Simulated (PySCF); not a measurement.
Gas-phase reaction: 3 VF₅ + 2 O₃ → 3 VOF₃ + 3 F₂O

Method: PySCF energies plus ideal-gas RRHO corrections (1 bar). † marks an energy on the PBE0/def2-TZVP geometry and frequencies; other levels use their own. MP2 freezes the core. 6-31G* has spherical d functions here. All species are closed-shell singlets. B3LYP is the form with VWN-RPA correlation. MP2 isn't extrapolated to the basis-set limit. Strong static correlation: O₃.

MP2/def2-TZVPP† gives ΔH°(298 K) = 303 kJ.

**Question.** What do ωB97X-V/def2-TZVP†, B3LYP/6-31G*, PBE/def2-TZVP† give?

**Answer.** ωB97X-V/def2-TZVP†: 447 kJ; B3LYP/6-31G*: 514 kJ; PBE/def2-TZVP†: 582 kJ. For scale, ΔH°(298 K) is 303 kJ at this level, 444 kJ at ωB97M-V/def2-TZVP†, and runs from 255 to 940 kJ over the 20 levels computed.
